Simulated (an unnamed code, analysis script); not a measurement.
# Easy axis and orbital moments of Sr2NiWO6

Aim: the energy of Sr2NiWO6 against the direction of its moments, and how it hangs on mesh and method.

Calculated with the unnamed code; PBEsol with U = 6 eV on Ni d (ortho-atomic projectors), PAW set soft_1 (files made for PBE).

The experiments to compare with:

For Sr2NiWO6, tetragonal B-site ordered double perovskite (solid-state synthesised polycrystal, 1.5 K), “Type-II antiferromagnetic ordering in double perovskite oxide Sr2NiWO6” (2023, arxiv:2303.14370) gives, by neutron powder diffraction, Rietveld refinement: moment (ordered moment per Ni2+) 1.9 ± 0.2 μB.

## (1) Starting point

Symmetry: I4/m, No. 87, tetragonal system. The conventional cell has a = 5.557 Å, b = 5.557 Å, c = 7.913 Å, α = 90.00°, β = 90.00°, γ = 90.00°. Nearest to Sr lie 12 O at 2.62 to 2.97 Å. Nearest to Ni lie 6 O at 2.02 to 2.04 Å. W has 6 O at 1.92 to 1.94 Å nearest. Nearest to O lie 1 W at 1.92 Å and 1 Ni at 2.04 Å and 4 Sr at 2.62 to 2.97 Å. O has 1 W at 1.94 Å and 1 Ni at 2.02 Å and 4 Sr at 2.78 Å nearest. Farther neighbours and most contacts between anions are not listed.

Coordinates:

```cif
data_structure
_symmetry_space_group_name_H-M 'I4/m'
_symmetry_Int_Tables_number 87
_cell_length_a 5.5571
_cell_length_b 5.5571
_cell_length_c 7.9131
_cell_angle_alpha 90.000
_cell_angle_beta 90.000
_cell_angle_gamma 90.000
_cell_volume 244.37
loop_
_atom_site_label
_atom_site_type_symbol
_atom_site_symmetry_multiplicity
_atom_site_Wyckoff_symbol
_atom_site_fract_x
_atom_site_fract_y
_atom_site_fract_z
_atom_site_occupancy
Sr1 Sr 4 d 0.00000 0.50000 0.25000 1
Ni1 Ni 2 a 0.00000 0.00000 0.00000 1
W1 W 2 b 0.50000 0.50000 0.00000 1
O1 O 8 h 0.28900 0.22700 0.00000 1
O2 O 4 e 0.00000 0.00000 0.25500 1
```

## (2) Two spin channels first

The work starts on two spin channels, which tell the size of the moments.

Contents of input.yaml:

```yaml
crystal:
  lattice:
    - [-2.77855, 2.77855, 3.95655]
    - [2.77855, -2.77855, 3.95655]
    - [2.77855, 2.77855, -3.95655]
  atoms:
    - { symbol: Sr, position: [0.75, 0.25, 0.5] }
    - { symbol: Sr, position: [0.25, 0.75, 0.5] }
    - { symbol: Ni, position: [0.0, 0.0, 0.0], spin: 2.0 }
    - { symbol: W, position: [0.5, 0.5, 0.0] }
    - { symbol: O, position: [0.227, 0.289, 0.516] }
    - { symbol: O, position: [0.289, 0.773, 0.062] }
    - { symbol: O, position: [0.773, 0.711, 0.484] }
    - { symbol: O, position: [0.711, 0.227, 0.938] }
    - { symbol: O, position: [0.255, 0.255, 0.0] }
    - { symbol: O, position: [0.745, 0.745, 0.0] }
magnetization:
  spin_polarized: true
kpoints:
  mp_grid: { grid: [4, 4, 4] }
hamiltonian:
  xc: pbesol
  hubbard:
    projectors: ortho-atomic
    sites: [{ species: Ni, l: d, u_eff: 6.0 }]
  pseudopotentials: { kind: paw, paw: { folder: soft_1 }, xc_functional: pbe }
scf:
  occupations: { method: fermi_dirac, width: 0.05 }
  max_iter: 120
  convergence: { dr2_threshold: 1.0e-08 }
output:
  write_density: true
  write_potential: true
  elf: true
  volumetric_format: npy
```

Started as:

```console
$ dft run input.yaml --threads 1 --pin off --max-ram 2560MiB --backend cpu --events-out ev --progress --plain --runs-dir out
```

Numbers of over 12 decimals in the logs are rounded to 6 here.

The program printed:

```text
Engine: dft, aarch64-unknown-linux-gnu
Pseudopotentials: kind: paw
Pseudopotential: Sr, paw, valence charge 10, recommended cutoff 420 eV (normal), soft_1/Sr.paw
Pseudopotential: Ni, paw, valence charge 18, recommended cutoff 420 eV (normal), soft_1/Ni.paw
Pseudopotential: W, paw, valence charge 14, recommended cutoff 420 eV (normal), soft_1/W.paw
Pseudopotential: O, paw, valence charge 6, recommended cutoff 420 eV (normal), soft_1/O.paw
Functional definition: PBEsol
  exchange = pbesol_x
  correlation = pbesol_c
Crystal: 10 atoms, lattice volume = 122.184 Å³
Basis set: ecut = 420 eV, 2421 PW (Γ)
Bands: 55, of which v1, the nominal top of the filled ones, is band 44 counted from 1 (43 counted from 0)
Symmetry: 8 space group operations
Space group: I4/m (ITA 87), of the structure as read, at distance tolerance 5.0e-5 Å
Magnetic group: BNS 87.75 (UNI 735), of the structure as read, at distance tolerance 5.0e-5 Å
k-points: 14 of 64
Non-local potential: Sr, projectors of the file, l = 0: 3, l = 1: 2, l = 2: 2
Non-local potential: Ni, projectors of the file, l = 0: 3, l = 1: 2, l = 2: 3, l = 3: 1
Non-local potential: W, projectors of the file, l = 0: 3, l = 1: 2, l = 2: 2, l = 3: 1
Non-local potential: O, projectors of the file, l = 0: 2, l = 1: 2, l = 2: 1
PAW form: soft (Blöchl's): semilocal exchange-correlation on the pseudo side does not see the compensation charge
PAW frozen core: Sr, regenerated for the run's functional, and the local potential with it (the file was generated under x = pbe(κ = 0.804, μ = 0.219515), c = pbe(β = 0.066725))
PAW frozen core: Ni, regenerated for the run's functional, and the local potential with it (the file was generated under x = pbe(κ = 0.804, μ = 0.219515), c = pbe(β = 0.066725))
PAW frozen core: W, regenerated for the run's functional, and the local potential with it (the file was generated under x = pbe(κ = 0.804, μ = 0.219515), c = pbe(β = 0.066725))
PAW frozen core: O, regenerated for the run's functional, and the local potential with it (the file was generated under x = pbe(κ = 0.804, μ = 0.219515), c = pbe(β = 0.066725))
PAW one-centre angular grid: Sr, 110 points (default); XC on 64 Gauss nodes
PAW one-centre angular grid: Ni, 590 points (default); XC on 64 Gauss nodes
PAW one-centre angular grid: W, 590 points (default); XC on 64 Gauss nodes
PAW one-centre angular grid: O, 110 points (default); XC on 64 Gauss nodes
Initial density: superposition of atomic densities (chi_scale 0.1, normalization cell, long waves kept (reshape's long-wave potential 0.01 eV rms))
Starting moments: Σ|m| = 2 μB on 1 of 10 sites
Initial wavefunctions: pseudopotential atomic-orbital guess
Functional: x = pbesol(κ = 0.804, μ = 0.123457), c = pbesol(β = 0.046)
SCF iter   1: F=—  HF=-26431.278249 eV  |F-HF|=—  |Δ(HF+E_count)|=         —  Δρ=1.96e-1 (↑5.71e-2 ↓1.96e-1)  dr2=8.28e1  dr2_m=6.67e0  M=0.746 μB ∫|m|=0.760 μB  β_m=0.30  ethr=3.10e-3  ⟨swp⟩=9.6  Hψ=7522  notcnv=0
preconditioner: auto → Kerker (q_TF=auto, 2.583 Å⁻¹)  [metal: Δε(μ)=0.007 eV  Ē_g=13.999 eV  σ=0.050 eV  W_gap=0.04  n_scr=26 (ndim 8)  ℏωp=27.7 eV  f_vac=0.000  D(μ)=7.60/eV (n_scr^D=64)]
spin=Collinear: Kerker preconditioning applied to the charge; magnetization (m = ρ↑ − ρ↓) channel mixes plain (no charge-response kernel on spin).
SCF iter   2: F=—  HF=-26421.374729 eV  |F-HF|=—  |Δ(HF+E_count)|=    9.90e0  Δρ=4.52e-2 (↑3.75e-2 ↓4.52e-2)  dr2=1.54e1  dr2_m=2.45e-1  M=1.978 μB ∫|m|=2.008 μB  β_m=1.00  ethr=3.10e-3  ⟨swp⟩=4.0  Hψ=3850  notcnv=0  defer=101
preconditioner: auto → Resta (q_TF=auto, 2.583 Å⁻¹)  ε∞=5.3  [insulator: Δε(μ)=0.205 eV  Ē_g=13.403 eV  σ=0.050 eV  W_gap=0.75  n_scr=26 (ndim 8)  ℏωp=27.7 eV  f_vac=0.000  D(μ)=0.41/eV (n_scr^D=0)  ε∞_Penn≈5.3]
spin=Collinear: Resta preconditioning applied to the charge; magnetization (m = ρ↑ − ρ↓) channel mixes plain (no charge-response kernel on spin).
SCF iter   3: F=—  HF=-26418.890816 eV  |F-HF|=—  |Δ(HF+E_count)|=    2.48e0  Δρ=2.42e-2 (↑2.27e-2 ↓2.42e-2)  dr2=4.89e0  dr2_m=3.39e-2  M=2.000 μB ∫|m|=2.089 μB  β_m=1.00  ethr=3.10e-3  ⟨swp⟩=3.1  Hψ=3349  notcnv=0  defer=105
SCF iter   4: F=—  HF=-26418.369555 eV  |F-HF|=—  |Δ(HF+E_count)|=   5.21e-1  Δρ=1.62e-2 (↑1.09e-2 ↓1.62e-2)  dr2=5.43e-1  dr2_m=7.79e-2  M=2.000 μB ∫|m|=2.104 μB  β_m=1.00  ethr=3.10e-3  ⟨swp⟩=4.6  Hψ=3446  notcnv=0  defer=108
SCF iter   5: F=—  HF=-26419.013584 eV  |F-HF|=—  |Δ(HF+E_count)|=   6.44e-1  Δρ=1.84e-2 (↑1.32e-2 ↓1.84e-2)  dr2=1.26e0  dr2_m=1.66e-2  M=2.000 μB ∫|m|=2.094 μB  β_m=1.00  ethr=6.17e-4  ⟨swp⟩=4.0  Hψ=3339  notcnv=0  defer=113
SCF iter   6: F=—  HF=-26419.063355 eV  |F-HF|=—  |Δ(HF+E_count)|=   4.98e-2  Δρ=7.55e-3 (↑4.77e-3 ↓7.55e-3)  dr2=2.21e-1  dr2_m=2.92e-3  M=2.000 μB ∫|m|=2.080 μB  β_m=0.30  ethr=6.17e-4  ⟨swp⟩=3.8  Hψ=3193  notcnv=0  defer=131
Mixer restart at iter 6: flushing history
spin-set hold released at iteration 6 (site moments contracting): the magnetisation degrees of freedom join the quasi-Newton model from the next iteration; the mixer history was flushed
SCF iter   7: F=—  HF=-26419.211379 eV  |F-HF|=—  |Δ(HF+E_count)|=   1.48e-1  Δρ=5.64e-3 (↑2.86e-3 ↓5.64e-3)  dr2=1.09e-1  dr2_m=3.72e-3  M=2.000 μB ∫|m|=2.076 μB  β_m=0.65  ethr=2.51e-4  ⟨swp⟩=2.2  Hψ=1813  notcnv=0  defer=133
SCF iter   8: F=—  HF=-26419.382443 eV  |F-HF|=—  |Δ(HF+E_count)|=   1.71e-1  Δρ=3.26e-3 (↑1.21e-3 ↓3.26e-3)  dr2=2.26e-2  dr2_m=2.03e-3  M=2.000 μB ∫|m|=2.064 μB  β_m=0.61  ethr=1.24e-4  ⟨swp⟩=2.9  Hψ=2882  notcnv=0  defer=134
SCF iter   9: F=—  HF=-26419.376654 eV  |F-HF|=—  |Δ(HF+E_count)|=   5.79e-3  Δρ=1.60e-3 (↑1.60e-3 ↓1.01e-3)  dr2=3.37e-3  dr2_m=1.69e-4  M=2.000 μB ∫|m|=2.059 μB  β_m=0.69  ethr=2.57e-5  ⟨swp⟩=2.2  Hψ=3075  notcnv=0  defer=148
[...]
SCF iter  13: F=—  HF=-26419.377015 eV  |F-HF|=—  |Δ(HF+E_count)|=   6.53e-6  Δρ=3.43e-5 (↑1.72e-5 ↓3.43e-5)  dr2=1.07e-6  dr2_m=2.33e-7  M=2.000 μB ∫|m|=2.056 μB  β_m=0.89  ethr=6.51e-9  ⟨swp⟩=2.0  Hψ=2621  notcnv=0  defer=148
SCF iter  14: F=—  HF=-26419.377023 eV  |F-HF|=—  |Δ(HF+E_count)|=   8.05e-6  Δρ=2.58e-5 (↑1.30e-5 ↓2.58e-5)  dr2=7.53e-7  dr2_m=1.16e-7  M=2.000 μB ∫|m|=2.056 μB  β_m=0.94  ethr=1.21e-9  ⟨swp⟩=2.4  Hψ=2670  notcnv=0  defer=148
SCF iter  15: F=—  HF=-26419.377026 eV  |F-HF|=—  |Δ(HF+E_count)|=   3.24e-6  Δρ=2.32e-5 (↑1.76e-5 ↓2.32e-5)  dr2=1.27e-6  dr2_m=5.71e-8  M=2.000 μB ∫|m|=2.056 μB  β_m=0.97  ethr=8.56e-10  ⟨swp⟩=2.2  Hψ=2579  notcnv=0  defer=148
SCF iter  16: F=—  HF=-26419.377030 eV  |F-HF|=—  |Δ(HF+E_count)|=   3.15e-6  Δρ=1.70e-5 (↑1.61e-5 ↓1.70e-5)  dr2=1.02e-6  dr2_m=1.41e-8  M=2.000 μB ∫|m|=2.056 μB  β_m=0.92  ethr=8.56e-10  ⟨swp⟩=2.7  Hψ=2698  notcnv=0  defer=148
SCF iter  17: F=—  HF=-26419.377030 eV  |F-HF|=—  |Δ(HF+E_count)|=   3.57e-7  Δρ=9.24e-6 (↑4.08e-6 ↓9.24e-6)  dr2=1.72e-7  dr2_m=9.60e-9  M=2.000 μB ∫|m|=2.056 μB  β_m=0.90  ethr=8.56e-10  ⟨swp⟩=2.0  Hψ=2435  notcnv=0  defer=148
iter 18 met the thresholds in force, and the SCF goes on: an eigenvalue changes by 0.22 meV, over its tolerance of 0.16 meV (output.eigenvalues, Limitations)
SCF iter  18: F=-26419.377030 eV  HF=-26419.377030 eV  |F-HF|=2.43e-9  |Δ(HF+E_count)|=   9.75e-9  Δρ=1.48e-6 (↑1.48e-6 ↓1.07e-6)  dr2=4.05e-9  dr2_m=2.52e-10  M=2.000 μB ∫|m|=2.056 μB  β_m=0.95  ethr=1.14e-11  ⟨swp⟩=12.2  Hψ=7294  notcnv=0
SCF iter  19: F=-26419.377030 eV  HF=-26419.377030 eV  |F-HF|=5.75e-10  |Δ(HF+E_count)|=   1.02e-9  Δρ=4.02e-7 (↑4.02e-7 ↓2.39e-7)  dr2=3.32e-10  dr2_m=1.16e-11  M=2.000 μB ∫|m|=2.056 μB  ethr=4.60e-12  ⟨swp⟩=1.1  Hψ=4277  notcnv=0
SCF 1 converged in 19 iterations: F = -26419.377030 eV  dr2 = 3.32e-10
  greatest PAW one-centre occupation: 1.002 electrons in one spin orbital (limit 2), on the Ni atom at site 2 (counted from 0), in its partial waves of l = 1
Symmetry: 2 space group operations
k-points: 36 of 64
Initial density: read from a saved state, or passed on in memory by an earlier SCF of this step, an earlier step, the calling program or the single point that the run made first
Starting moments: Σ|m| = 2 μB on 1 of 10 sites; this step starts from the density that it was given
Initial wavefunctions: those read from a saved state, or passed on in memory by an earlier step or the calling program
iter 1 solved again at ethr=1.00e-12 eV; its pass at ethr=1.14e-6 eV (dr2=3.61e-10 eV) is discarded
SCF iter   1: F=—  HF=-26419.377030 eV  |F-HF|=—  |Δ(HF+E_count)|=         —  Δρ=4.20e-7 (↑4.20e-7 ↓2.70e-7)  dr2=3.60e-10  dr2_m=1.17e-11  M=2.000 μB ∫|m|=2.056 μB  ethr=1.00e-12  ⟨swp⟩=1.0  Hψ=18610  notcnv=0
preconditioner: auto → Resta (q_TF=auto, 2.583 Å⁻¹)  ε∞=5.2  [insulator: Δε(μ)=2.653 eV  Ē_g=13.487 eV  σ=0.050 eV  W_gap=1.00  n_scr=26 (ndim 8)  ℏωp=27.7 eV  f_vac=0.002  D(μ)=0.00/eV (n_scr^D=0)  ε∞_Penn≈5.2]
spin=Collinear: Resta preconditioning applied to the charge; magnetization (m = ρ↑ − ρ↓) channel mixes plain (no charge-response kernel on spin).
an SCF along what the orbitals of the run's state read of its open shells (or to have them read: on a GPU, or by another smearing), with 6 of the crystal's symmetry operations given up (36 k-points in place of 14), reached no lower state that the run goes on to. This is no proof of a minimum
SCF converged after 19 iterations
an eigenvalue changed by more than its tolerance at an iteration that met the thresholds in force, so the SCF went on 1 time: the last check found none over its tolerance
Magnetization: 2.0000 μB (45.0000 up, 43.0000 down)
Absolute magnetization: 2.0520 μB (∫|ρ↑−ρ↓|, with the PAW one-centre terms)
Spin contamination: 0.0030 ħ² per cell (⟨S²⟩ above its minimum at these occupations)
Per-site moments (μB) at R_I (Å): [(-0.000920837, 1.081956), (-0.000920837, 1.081956), (1.693855, 0.83235920625), (0.021727, 0.790928), (0.035393, 0.790928), (0.035393, 0.790928), (0.035393, 0.790928), (0.035393, 0.790928), (0.034820, 0.79971766875), (0.034820, 0.79971766875)]
Free energy (F): -26419.377030 eV
Harris-Foulkes:  -26419.377030 eV  (|F-HF|=5.75e-10)
Internal energy: -26419.377030 eV  (E = F + TS)
E sigma→0 (E₀):  -26419.377030 eV
Fermi energy:    11.761761 eV
--- Per-component energies (eV) ---
  E_band       = -699.549475
  E_kinetic    = 2224.236929
  E_local      = -8012.992659  (includes V_loc(G=0)·N_el)
  E_nonlocal   = 651.257237
  E_hartree    = 3395.616061
  E_xc         = -1148.806341
  E_vxc        = -1230.306099  (∫ρ·V_xc dr)
  E_hubbard    = 0.963967  (on-site DFT+U / exact-exchange correction)
  E_vhub       = -22.927728  (the Hubbard potential's part of the band-sum identity)
  E_paw        = -16291.919025  (= ΣΔE_a)
  E_vpaw       = -1100.056469  (= ΣTr[D̂ρ^β])
  E_aug_tail   = 0.005622  (compensation charges beyond the density's cutoff)
  E_ewald      = -7238.638391
  E_core_change = 0.899570  (= ΣΔE_core)
  E_smearing   = -0.000000  (= −TS)
  E_closure    = 0.000000  (closes the sum)
  Σ components = -26419.377030   (vs F -26419.377030, Δ=0.00e0)
--- Band table (eV; the first three rows and the last of 28) ---
  k-point 0 ↑: bands = [... 40 lower, 9.4695, 9.4695, 9.7451, 9.9438, 9.9438, 13.2989, 13.2989, 13.4433, ... 7 higher]
  k-point 1 ↑: bands = [... 40 lower, 9.1620, 9.5239, 9.5659, 9.8254, 9.9277, 13.2094, 13.6375, 13.7257, ... 7 higher]
  k-point 2 ↑: bands = [... 40 lower, 9.0807, 9.1325, 9.3102, 9.5914, 9.9031, 13.1371, 14.0223, 14.0457, ... 7 higher]
  k-point 13 ↓: bands = [... 40 lower, 9.6367, 9.6367, 9.8419, 13.0578, 13.9711, 14.0573, 14.0944, 14.0944, ... 7 higher]
Occupation matrices written to <dir>
```

The job ended after 55 s (1 thread of Arm Neoverse V1, shared host; peak memory 1.1 GiB).

The column dr2 measures how far the density is from self-consistency, as an energy; F and HF (Harris–Foulkes) agree once it is small.

Spin moment in the atom's sphere by atom:

```
atom  spin moment in the atom's sphere (μB)
 Sr1                                   0.00
 Sr2                                   0.00
 Ni3                                   1.69
  W4                                   0.02
  O5                                   0.04
  O6                                   0.04
  O7                                   0.04
  O8                                   0.04
  O9                                   0.03
 O10                                   0.03
```

Tables count atoms from 1; parts of the log count from 0.

The run ends ferromagnetic, with a net moment of 2 μB a cell. With one Ni atom carrying the moment, parallel order of its images is forced by the cell, not found.

Spin density in the ac plane of the conventional cell at fractional y = 0.000, with atoms of Sr and Ni and W and O within 0.2 Å of it.

Values in e/Å³, 21 rows by 15 columns, each cell a mean:
```
3.2 0.4 0.0 0.0 0.0 0.0 0.0 0.0 0.0 0.0 0.0 0.0 0.0 0.1 1.8
0.7 0.1 0.0 0.0 0.0 0.0 0.0 0.0 0.0 0.0 0.0 0.0 0.0 0.0 0.4
0.1 0.0 0.0 0.0 0.0 0.0 0.0 0.0 0.0 0.0 0.0 0.0 0.0 0.0 0.0
0.0 0.0 0.0 0.0 0.0 0.0 0.0 0.0 0.0 0.0 0.0 0.0 0.0 0.0 0.0
0.1 0.0 0.0 0.0 0.0 0.0 0.0 0.0 0.0 0.0 0.0 0.0 0.0 0.0 0.1
0.1 0.0 0.0 0.0 0.0 0.0 0.0 0.0 0.0 0.0 0.0 0.0 0.0 0.0 0.0
0.0 0.0 0.0 0.0 0.0 0.0 0.0 0.0 0.0 0.0 0.0 0.0 0.0 0.0 0.0
0.0 0.0 0.0 0.0 0.0 0.0 0.0 0.0 0.0 0.0 0.0 0.0 0.0 0.0 0.0
0.0 0.0 0.0 0.0 0.0 0.0 0.0 0.0 0.0 0.0 0.0 0.0 0.0 0.0 0.0
0.0 0.0 0.0 0.0 0.0 0.0 0.0 0.0 0.0 0.0 0.0 0.0 0.0 0.0 0.0
0.0 0.0 0.0 0.0 0.0 0.0 0.0 0.0 0.0 0.0 0.0 0.0 0.0 0.0 0.0
0.0 0.0 0.0 0.0 0.0 0.0 0.0 0.0 0.0 0.0 0.0 0.0 0.0 0.0 0.0
0.0 0.0 0.0 0.0 0.0 0.0 0.0 0.0 0.0 0.0 0.0 0.0 0.0 0.0 0.0
0.0 0.0 0.0 0.0 0.0 0.0 0.0 0.0 0.0 0.0 0.0 0.0 0.0 0.0 0.0
0.0 0.0 0.0 0.0 0.0 0.0 0.0 0.0 0.0 0.0 0.0 0.0 0.0 0.0 0.0
0.1 0.0 0.0 0.0 0.0 0.0 0.0 0.0 0.0 0.0 0.0 0.0 0.0 0.0 0.0
0.1 0.0 0.0 0.0 0.0 0.0 0.0 0.0 0.0 0.0 0.0 0.0 0.0 0.0 0.1
0.0 0.0 0.0 0.0 0.0 0.0 0.0 0.0 0.0 0.0 0.0 0.0 0.0 0.0 0.0
0.2 0.0 0.0 0.0 0.0 0.0 0.0 0.0 0.0 0.0 0.0 0.0 0.0 0.0 0.1
1.4 0.1 0.0 0.0 0.0 0.0 0.0 0.0 0.0 0.0 0.0 0.0 0.0 0.0 0.7
5.0 0.9 0.1 0.0 0.0 0.0 0.0 0.0 0.0 0.0 0.0 0.0 0.0 0.2 3.0
```
Columns run along a (5.6 Å), rows up along c (7.9 Å), edges of the conventional cell, whose origin can differ from the input's. Atoms in or near the plane, at fractional coordinates: Sr at (0.50, 0.75), Sr at (0.50, 0.25), Ni at (0.00, 0.00), W at (0.00, 0.50), O at (0.00, 0.26), O at (0.00, 0.74).

Valence density in the ac plane of the conventional cell at fractional y = 0.000, with atoms of Sr and Ni and W and O within 0.2 Å of it. It is the smooth field of the valence electrons, not physical close to the nuclei.

Ten steps, logarithmic in the rise over the least value, from '0' (0 e/Å³) to '9' (43 e/Å³), each cell a mean:
```
962000000000148
421000000000013
110000121000001
320001333200013
541002434310135
641002434310135
431001333210024
210000121100012
431000000000024
542100000000145
553100000000145
542000000000135
321000010000013
321001232100012
531002344310024
641002433310135
531002344310024
210001233100012
210000010000011
641000000000026
962000000000149
```
Columns run along a (5.6 Å), rows up along c (7.9 Å), edges of the conventional cell, whose origin can differ from the input's. Atoms in or near the plane, at fractional coordinates: Sr at (0.50, 0.75), Sr at (0.50, 0.25), Ni at (0.00, 0.00), W at (0.00, 0.50), O at (0.00, 0.26), O at (0.00, 0.74).

ELF in the ac plane of the conventional cell at fractional y = 0.000, with atoms of Sr and Ni and W and O within 0.2 Å of it. It is the smooth field of the valence electrons, not physical close to the nuclei.

Ten even steps from '_' (0.03) to '@' (0.90), each cell a mean:
```
%%==..__________________..--##
::::..________....________..::
::::..____::++##**--______..::
%%##==__..**%%%%%%%%--__::**##
**%%##..::%%##::++@@++__==%%##
++%%##::::%%##::++%%++__++%%**
####++....**@@%%%%%%--__--##%%
==--::____::++##**--____..--==
++==......____....____....--++
++**--......________......++**
::**--..::..______......::**==
****::....__________......==**
==--..______::==--..____..::==
**++--____==##%%%%**..__::==**
##%%**..::##%%++##@@==__==%%##
==%%##::::%%##..==%%**__++%%**
##%%**..::%%%%++##%%++__==%%%%
**++::____==%%%%%%**::__..==**
......______::==--..______....
++--..__________________..::==
@@++..__..__________..__..--%%
```
Columns run along a (5.6 Å), rows up along c (7.9 Å), edges of the conventional cell, whose origin can differ from the input's. Atoms in or near the plane, at fractional coordinates: Sr at (0.50, 0.75), Sr at (0.50, 0.25), Ni at (0.00, 0.00), W at (0.00, 0.50), O at (0.00, 0.26), O at (0.00, 0.74).

The folder named start holds the saved collinear state.

[end of part 1 of 3]

[Logs and program files are shortened in this print: banners, set-up blocks, solver, clock and traceback lines can be left out without a mark of their own.]

[Logs are printed without paths, hosts, clocks, repeated set-up lines and the standing remarks that a program may print on its own settings, such as how far it seeks lower states.]

[Hosts, paths, dates, database ids (printed as entryN), source tags and the programs' standing remarks are cut or masked in the printed files.]
